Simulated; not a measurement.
# LiCa2CuN2 (P4_2/mnm): the host for defect calculations, part 3 of 3

Aim: the runs on the perfect crystal LiCa2CuN2 (P4_2/mnm) that a defect calculation needs first.

Plane-wave PAW DFT, PBEsol; relaxation of the host's cell and atoms; PAW set soft_1 (the session's first sound run).

So far. Step 3 (Dielectric tensors of the host): The principal values of the electronic dielectric tensor are 7.12, 8.10 and 8.10. The principal values of the static dielectric tensor are 14.84, 14.84 and 17.06.

### Step 7. Defect free supercell relaxed from displaced atoms

This step: plane-wave PAW DFT, PBEsol; relaxation of the defect-free supercell from random displacements, a test of the host's stability; PAW set soft_1.

pristine.rattled/input.yaml

```yaml
crystal:
  lattice:
    - [0.0, 5.2366742346, 6.5321163596]
    - [5.2366742346, 0.0, 6.5321163596]
    - [5.2366742346, 5.2366742346, 0.0]
  atoms:
    - { symbol: Li, position: [0.25, 0.25, 0.25] }
    - { symbol: Li, position: [0.75, 0.75, 0.75] }
    - { symbol: Li, position: [0.0, 0.0, 0.0] }
    - { symbol: Li, position: [0.5, 0.5, 0.5] }
    - { symbol: Ca, position: [0.375, 0.875, 0.125] }
    - { symbol: Ca, position: [0.875, 0.375, 0.625] }
    - { symbol: Ca, position: [0.125, 0.625, 0.875] }
    - { symbol: Ca, position: [0.625, 0.125, 0.375] }
    - { symbol: Ca, position: [0.125, 0.625, 0.375] }
    - { symbol: Ca, position: [0.625, 0.125, 0.875] }
    - { symbol: Ca, position: [0.375, 0.875, 0.625] }
    - { symbol: Ca, position: [0.875, 0.375, 0.125] }
    - { symbol: Cu, position: [0.0, 0.0, 0.5] }
    - { symbol: Cu, position: [0.5, 0.5, 0.0] }
    - { symbol: Cu, position: [0.25, 0.25, 0.75] }
    - { symbol: Cu, position: [0.75, 0.75, 0.25] }
    - { symbol: "N", position: [0.0024740949, 0.4975259051, 0.75] }
    - { symbol: "N", position: [0.5024740949, 0.9975259051, 0.25] }
    - { symbol: "N", position: [0.4975259051, 0.0024740949, 0.75] }
    - { symbol: "N", position: [0.9975259051, 0.5024740949, 0.25] }
    - { symbol: "N", position: [0.0, 0.0, 0.2524740949] }
    - { symbol: "N", position: [0.5, 0.5, 0.7524740949] }
    - { symbol: "N", position: [0.0, 0.0, 0.7475259051] }
    - { symbol: "N", position: [0.5, 0.5, 0.2475259051] }
basis:
  ecutwfc: 420
  xc_grid: 2
hamiltonian:
  xc: pbesol
  pseudopotentials: { kind: paw, paw: { folder: soft_1 }, xc_functional: pbe }
kpoints:
  mp_grid: { grid: [1, 1, 1], shift: [0.25, 0.25, 0.25] }
scf:
  occupations: { method: fermi_dirac, width: 0.01 }
  max_iter: 80
output:
  forces: true
relax:
  f_tol: 0.01
  max_steps: 120
  random_displacement: { amplitude: 0.08, seed: 2151 }
checkpoint:
  write: "../pristine.rattled.run"
  compress: false
  write_wavefunctions: false
  write_every: 100000
```

On the command line:

```
$ dft run input.yaml --threads 4 --pin off --max-ram 15073MiB --backend cpu --events-out ev --progress --plain --runs-dir out
```

Numbers of over 12 decimals in the logs are rounded to 6 here.

What it wrote:

```text
[...]
Crystal: 24 atoms, lattice volume = 358.257 Å³
Basis set: ecut = 420 eV, 7029 PW (Γ), exchange–correlation on 120×120×100 points (8 copies of the dense FFT grid, shifted against one another)
Bands: 128, of which v1, the nominal top of the filled ones, is band 104 counted from 1 (103 counted from 0)
Symmetry: 1 space group operations
k-points: 1
[...]
SCF iter   1: F=—  HF=-44607.933802 eV  |F-HF|=—  |Δ(HF+E_count)|=         —  Δρ=6.37e-1  dr2=1.29e3  ethr=3.10e-3  ⟨swp⟩=10.0  Hψ=643  notcnv=0  defer=5
[...]
SCF iter  15: F=-44559.848654 eV  HF=-44559.848654 eV  |F-HF|=5.52e-7  |Δ(HF+E_count)|=   1.32e-6  Δρ=1.41e-5  dr2=9.76e-7  ethr=1.20e-9  ⟨swp⟩=2.0  Hψ=392  notcnv=0
SCF 1 converged in 15 iterations: F = -44559.848654 eV  dr2 = 9.76e-7
[...]
relax step   1: F+E_penalty+E_count = -44559.84865379 eV  Δ(F+E_penalty+E_count) = +0.000e0 eV  max|allowed force component| = 2.817e0 eV/Å  Δτ_max = 0.0000 Å  (15 SCF iters, dr2 threshold 2.50e-6 eV, accepted)
[...]
relax step   2: F+E_penalty+E_count = -44560.12686403 eV  Δ(F+E_penalty+E_count) = -2.782e-1 eV  max|allowed force component| = 1.648e0 eV/Å  Δτ_max = 0.1943 Å  (8 SCF iters, dr2 threshold 1.00e-4 eV, accepted)
relax step   3: F+E_penalty+E_count = -44560.59787542 eV  Δ(F+E_penalty+E_count) = -4.710e-1 eV  max|allowed force component| = 1.623e-1 eV/Å  Δτ_max = 0.1164 Å  (6 SCF iters, dr2 threshold 1.00e-4 eV, accepted)
relax step   4: F+E_penalty+E_count = -44560.60460818 eV  Δ(F+E_penalty+E_count) = -6.733e-3 eV  max|allowed force component| = 7.151e-2 eV/Å  Δτ_max = 0.0110 Å  (6 SCF iters, dr2 threshold 1.65e-6 eV, accepted)
relax step   5: F+E_penalty+E_count = -44560.58708118 eV  Δ(F+E_penalty+E_count) = +1.753e-2 eV  max|allowed force component| = 1.513e-1 eV/Å  Δτ_max = 0.0344 Å  (7 SCF iters, dr2 threshold 3.20e-7 eV, rejected (line search))
relax step   6: F+E_penalty+E_count = -44560.60681472 eV  Δ(F+E_penalty+E_count) = -2.207e-3 eV  max|allowed force component| = 3.259e-2 eV/Å  Δτ_max = 0.0104 Å  (8 SCF iters, accepted)
relax step   7: F+E_penalty+E_count = -44560.60495742 eV  Δ(F+E_penalty+E_count) = +1.857e-3 eV  max|allowed force component| = 7.716e-2 eV/Å  Δτ_max = 0.0172 Å  (7 SCF iters, dr2 threshold 2.06e-7 eV, rejected (line search))
SCF iter   1: F=—  HF=-44560.608893 eV  |F-HF|=—  |Δ(HF+E_count)|=         —  Δρ=8.28e-4  dr2=3.37e-3  ethr=1.28e-5  ⟨swp⟩=4.0  Hψ=245  notcnv=0  defer=15
[...]
SCF iter   7: F=-44560.607607 eV  HF=-44560.607607 eV  |F-HF|=5.27e-9  |Δ(HF+E_count)|=   2.34e-8  Δρ=2.69e-6  dr2=2.06e-8  ethr=4.81e-11  ⟨swp⟩=4.0  Hψ=343  notcnv=0
SCF 8 converged in 7 iterations: F = -44560.607607 eV  dr2 = 2.06e-8
relax step   8: F+E_penalty+E_count = -44560.60760673 eV  Δ(F+E_penalty+E_count) = -7.920e-4 eV  max|allowed force component| = 8.962e-3 eV/Å  Δτ_max = 0.0084 Å  (7 SCF iters, accepted)
[...]
the band table was solved once a step of the walk had ended and its energy, with any forces and stress, was formed, with the checks that follow a solve (589 applications of the Hamiltonian). They found nothing against the state; [...]
SCF converged after 7 iterations
Free energy (F): -44560.607607 eV
[...]
Internal energy: -44560.607607 eV  (E = F + TS)
E sigma→0 (E₀):  -44560.607607 eV
Fermi energy:    8.541486 eV
[...]
--- Forces (eV/Å), atoms counted from 1 ---
  atom   1  Li     0.00122824    -0.00042803    -0.00283885
  atom   2  Li    -0.00218573     0.00125929     0.00325251
  atom   3  Li    -0.00130200    -0.00094193    -0.00507101
  atom   4  Li    -0.00016547     0.00248281     0.00110432
  atom   5  Ca     0.00057897     0.00230358     0.00199548
  atom   6  Ca    -0.00109770     0.00223431     0.00635985
  atom   7  Ca     0.00190778     0.00207528    -0.00386060
  atom   8  Ca     0.00129008    -0.00037975    -0.00847852
  atom   9  Ca    -0.00109125    -0.00227243    -0.00565533
  atom  10  Ca    -0.00024789    -0.00161575    -0.00523155
  atom  11  Ca    -0.00265016    -0.00195772     0.00512580
  atom  12  Ca    -0.00257764     0.00134382     0.00631427
  atom  13  Cu    -0.00081524     0.00303330     0.00143624
  atom  14  Cu    -0.00053695     0.00005885    -0.00343968
  atom  15  Cu    -0.00104283     0.00236339     0.00079902
  atom  16  Cu    -0.00521406     0.00520443     0.00025506
  atom  17  N     -0.00118431     0.00090825    -0.00700821
  atom  18  N      0.00242094     0.00896156     0.00644708
  atom  19  N      0.00661144    -0.00617021     0.00515593
  atom  20  N     -0.00381539    -0.00858274    -0.00182496
  atom  21  N      0.00202427     0.00705866     0.00226308
  atom  22  N      0.00396814    -0.00456526    -0.00026963
  atom  23  N      0.00305883    -0.00835396     0.00130931
  atom  24  N      0.00084233    -0.00402406     0.00185393
  max |Σ_I F_I| component: 6.47e-6 eV/Å
--- Band table (eV) ---
[...]
--- Relaxed structure (8 steps of the walk, 6 accepted, 0 SCFs on fresh bases) ---
  F+E_penalty+E_count = -44560.60760673 eV   max|allowed force component| = 8.962e-3 eV/Å
  atoms:
    - { symbol: Li, position: [0.248676, 0.251139, 0.249154] }
    - { symbol: Li, position: [0.748543, 0.750577, 0.749506] }
    - { symbol: Li, position: [-0.000984, 0.001254, -0.001131] }
    - { symbol: Li, position: [0.498507, 0.500722, 0.499460] }
    - { symbol: Ca, position: [0.373085, 0.876559, 0.121759] }
    - { symbol: Ca, position: [0.873342, 0.376324, 0.622025] }
    - { symbol: Ca, position: [0.123191, 0.626239, 0.876841] }
    - { symbol: Ca, position: [0.623120, 0.126249, 0.376428] }
    - { symbol: Ca, position: [0.124021, 0.625473, 0.376822] }
    - { symbol: Ca, position: [0.624298, 0.125033, 0.876514] }
    - { symbol: Ca, position: [0.374361, 0.875233, 0.621737] }
    - { symbol: Ca, position: [0.874043, 0.375623, 0.122221] }
    - { symbol: Cu, position: [-0.001439, 0.000924, 0.499228] }
    - { symbol: Cu, position: [0.498862, 0.500728, -0.000695] }
    - { symbol: Cu, position: [0.248732, 0.250720, 0.749296] }
    - { symbol: Cu, position: [0.748420, 0.751042, 0.249319] }
    - { symbol: N, position: [0.000117, 0.499683, 0.749554] }
    - { symbol: N, position: [0.499494, 0.999752, 0.248761] }
    - { symbol: N, position: [0.497454, 0.001696, 0.749081] }
    - { symbol: N, position: [0.997350, 0.502343, 0.249887] }
    - { symbol: N, position: [-0.001340, 0.001438, 0.251787] }
    - { symbol: N, position: [0.499264, 0.500787, 0.751987] }
    - { symbol: N, position: [-0.001225, 0.000187, 0.746604] }
    - { symbol: N, position: [0.498352, 0.500517, 0.246772] }
```

The job ended after 20 s (4 threads of Arm Neoverse V1, shared host; peak memory 0.64 GiB; 71 s of CPU time).

Step by step:

| step | energy less that of the first step (eV) | largest force component (eV/Å) |
| --- | --- | --- |
| 1 | 0.0000 | 2.8166 |
| 2 | -0.2782 | 1.6480 |
| 3 | -0.7492 | 0.1623 |
| 4 | -0.7560 | 0.0715 |
| 5 | -0.7384 | 0.1513 |
| 6 | -0.7582 | 0.0326 |
| 7 | -0.7563 | 0.0772 |
| 8 | -0.7590 | 0.0090 |

Relaxation steps 5, 7 were tried and not accepted.

The atoms that moved most (Å, from the sites as typed, ahead of the random displacement, the mean shift of all atoms taken out):

| atom | dx | dy | dz | length |
| --- | --- | --- | --- | --- |
| Ca11 | -0.017 | -0.010 | 0.000 | 0.019 |
| Ca5 | -0.009 | -0.016 | 0.001 | 0.019 |
| Ca7 | 0.015 | 0.011 | -0.001 | 0.019 |
| Ca9 | 0.011 | 0.015 | 0.000 | 0.019 |
| Ca10 | 0.007 | 0.015 | -0.001 | 0.017 |
| Ca6 | -0.009 | -0.014 | 0.001 | 0.017 |
| Ca8 | 0.013 | 0.008 | -0.001 | 0.016 |
| Ca12 | -0.012 | -0.009 | 0.001 | 0.015 |

The relaxed structure:

```xyz
24
Lattice="0.0000 5.2367 6.5321 5.2367 0.0000 6.5321 5.2367 5.2367 0.0000" Properties=species:S:1:pos:R:3 pbc="T T T"
Li    2.6199    2.6070    3.2649
Li    7.8554    7.8448    9.7924
Li    0.0006   -0.0111    0.0018
Li    5.2376    5.2260    6.5271
Ca    5.2279    2.5913    8.1628
Ca    5.2280    7.8307    8.1630
Ca    7.8711    5.2368    4.8954
Ca    2.6324    5.2343    4.8950
Ca    5.2487    2.6228    4.8958
Ca    5.2448    7.8593    4.8947
Ca    7.8391    5.2162    8.1625
Ca    2.6070    5.2171    8.1630
Cu    2.6191    2.6068   -0.0034
Cu    2.6185    2.6087    6.5294
Cu    5.2368    5.2263    3.2625
Cu    5.2386    5.2248    9.7947
N     6.5419    3.9258    3.2648
N     6.5381    3.9184    9.7932
N     3.9316    6.5277    3.2605
N     3.9392    6.5314    9.7962
N     1.3261    1.3115    0.0006
N     6.5604    6.5524    6.5324
N     3.9107    3.9033   -0.0068
N     3.9133    3.9020    6.5247
```

The relaxation ends 32 meV an atom lower than the displaced start, with a largest force component of 0.0090 eV/Å.

### Step 8. What came out

```json
{
  "primitive cell vectors, lengths": "5.237, 5.237, 6.532 Å",
  "electronic dielectric constant": "principal values (7.12, 8.10, 8.10)",
  "static dielectric constant": "principal values (14.84, 14.84, 17.06)",
  "gap on the k-mesh of the response run (PBEsol)": "0.95 eV",
  "supercell relaxed in its symmetry less the displaced and relaxed one": "0.000 eV",
  "energy an atom at one point at (¼, ¼, ¼) less that on the dense mesh": "0.044 eV"
}
```

Step 6: From the first step to the last the energy fell by 0.010 eV, and the largest move was 0.017 Å (Ca8 and 7 other atoms alike). Step 7: The energy fell by 0.759 eV from the randomly displaced start; against the sites as typed, Ca11 ends farthest off, by 0.02 Å, once the mean shift is taken out. The displaced cell ends within 0.01 eV of the symmetric one relaxed in its symmetry, so no lower structure shows in this supercell. The k-mesh can miss the band edges, so this gap is an upper bound at this level. All at zero temperature.

[Logs are printed without paths, hosts, clocks, repeated set-up lines and the standing remarks that a program may print on its own settings, such as how far it seeks lower states.]

[Hosts, paths, dates, database ids (printed as entryN), source tags and the programs' standing remarks are cut or masked in the printed files.]

[Runs of the host that timed out are not shown.]

[For some hosts the program warned that the k-mesh of the response run may be too coarse for force constants and the static dielectric constant; such warnings are not always shown.]

[The program warned that the k-mesh of a response run behind this text may be too coarse: force constants, and the static dielectric constant and all else formed from them, are not shown converged.]
